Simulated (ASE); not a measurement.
## SiC: finite-temperature simulation (300 K)

System: SiC (zinc blende; 3C polytype), cell Si32C32, begun in the crystal structure [in the run: it stayed crystalline; mean temperature 308 K (target 300 K); density 3.17 g/cm³].

Level of theory: the machine-learned potential CHGNet 0.3.0 in ASE.

* **number of atoms**: 64
* **time step**: 1.0 fs; target pressure 0 GPa
* **sampled time**: 1.5 ps (NVE); in preparation the cell's shape was held

```json
{
 "mean_temperature": "308 K",
 "mean_pressure": "0.05 ± 0.01 GPa",
 "volume_per_atom": "10.5 Å³",
 "density": "3.17 g/cm³",
 "first peak of g(C-C)": "3.10 Å, height 11.5",
 "first peak of g(C-Si)": "1.90 Å, height 13.3",
 "first minimum of g(C-Si)": "near 2.6 Å (within a stretch where g is nil)",
 "first peak of g(Si-Si)": "3.10 Å, height 11.2",
 "coordination of C (bonds up to C-Si 2.62 Å)": "4.00 (4-fold 100 %)",
 "coordination of Si (bonds up to C-Si 2.62 Å)": "4.00 (4-fold 100 %)",
 "C-Si-C angle": "mean 109°, spread 4°, most frequent near 110°",
 "Si-C-Si angle": "mean 109°, spread 4°, most frequent near 110°",
 "state": "no diffusion is seen within 1.5 ps, and the crystal keeps its order",
 "mean vibrational (phonon) frequency": "13.6 THz",
 "list of vibrational (phonon) peaks (above a quarter of the tallest; of peaks within two resolution widths the taller alone)": "5.7, 8.4, 13.1, 17.0 THz (resolution 1.3 THz)"
}
```

Preparation: settle: 800 steps of 1.0 fs, 300 K, Langevin with a Berendsen-type barostat every 10 steps; hold: 300 steps, 300 K, NVT (Langevin) at the mean cell. A crystal that survives a few picoseconds in a small periodic cell needn't be the stable phase at this temperature. Nuclei are classical, so zero-point motion is missing.

The run lasts picoseconds, in a cell of about a nanometre.

The run took roughly 40 core-minutes.
